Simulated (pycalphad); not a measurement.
Source of the numbers: pycalphad with the COST 507 light-alloy database (1999); pressure 1 atm. The database dates from 1999; later assessments differ in places, in temperatures and in the compounds included. Amounts are mole fractions of atoms. Diffusion is slow at the low end, where real alloys seldom reach equilibrium.

Problem. Give the equilibrium state of Cu-77.38Cr (wt.%) at 1450 K.

Solution. 
```
T = 1450.00 K, P = 101325 Pa, N = 1 mol of atoms
G = -67749 J/mol, H = 37711 J/mol, S = 72.73 J/(mol K)  (SER reference)
chemical potentials (J/mol): Cu -79452, Cr -64950
phase             fraction      x(Cu)      x(Cr)
BCC_A2              0.8009    4.7e-08     1.0000
LIQUID              0.1991     0.9695     0.0305
```

Problem. Give the equilibrium state of Cu-77.38Cr (wt.%) at 650 K.

Solution. bcc, fraction 0.807, with >99.99 Cr wt.%; fcc, fraction 0.193, with <0.01 Cr wt.%.

BCC_A2 is bcc.
